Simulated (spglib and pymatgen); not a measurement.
```cif
data_H2B2In2O18P4Rb2
_chemical_formula_sum 'Rb2 In2 B2 H2 P4 O18'
_space_group_name_H-M_alt 'P-1'
_space_group_IT_number 2
_space_group_name_Hall '-P 1'
_cell_length_a 5.34313
_cell_length_b 8.41881
_cell_length_c 8.42305
_cell_angle_alpha 87.893
_cell_angle_beta 80.033
_cell_angle_gamma 86.980
loop_
_atom_site_label
_atom_site_type_symbol
_atom_site_symmetry_multiplicity
_atom_site_Wyckoff_symbol
_atom_site_fract_x
_atom_site_fract_y
_atom_site_fract_z
_atom_site_occupancy
Rb1 Rb 2 i 0.27660 0.17190 0.38160 1
In1 In 2 i 0.28200 0.68900 0.29360 1
B1 B 2 i 0.89250 0.22740 0.06380 1
H1 H 2 i 0.60400 0.38220 0.03000 1
P1 P 2 i 0.19140 0.08080 0.80460 1
P2 P 2 i 0.21540 0.56390 0.69140 1
O1 O 2 i 0.02960 0.90090 0.28800 1
O2 O 2 i 0.07260 0.42440 0.65300 1
O3 O 2 i 0.96350 0.34090 0.17380 1
O4 O 2 i 0.28020 0.69220 0.03580 1
O5 O 2 i 0.12730 0.16820 0.96630 1
O6 O 2 i 0.71890 0.32200 0.45340 1
O7 O 2 i 0.75250 0.09780 0.15830 1
O8 O 2 i 0.54100 0.48650 0.24090 1
O9 O 2 i 0.43660 0.13880 0.70840 1
```

Task: Do the factor-group analysis of the Γ-point phonons.

Result: Point group -1, 30 atoms in the primitive cell, 90 modes. Γ = 45Ag + 45Au. Acoustic: 3Au. IR active: 42Au. Raman active: 45Ag. Silent: none. (Labels as in phonopy's character tables, standard setting.)

Task: Which tensor components does the point group allow?

Result: 
| Property | Value |
|---|---|
| Point group | -1 |
| Centre of inversion | yes |
| Chiral (Sohncke) group | no |
| Spontaneous polarisation | forbidden |
| Dielectric tensor | 6 independent; non-zero ε11, ε22, ε33, ε23, ε13, ε12 |
| Piezoelectric tensor | all zero |
| Elastic tensor | 21 independent; non-zero C11, C12, C13, C14, C15, C16, C22, C23, C24, C25, C26, C33, C34, C35, C36, C44, C45, C46, C55, C56, C66 |

(Cartesian frame: a along x, b in the xy plane; Voigt indices.)

The structure is the DFT-relaxed one (GGA, GGA+U or r2SCAN) of Materials Project entry mp-766175. (spglib and pymatgen; tolerance 0.01 Å.)
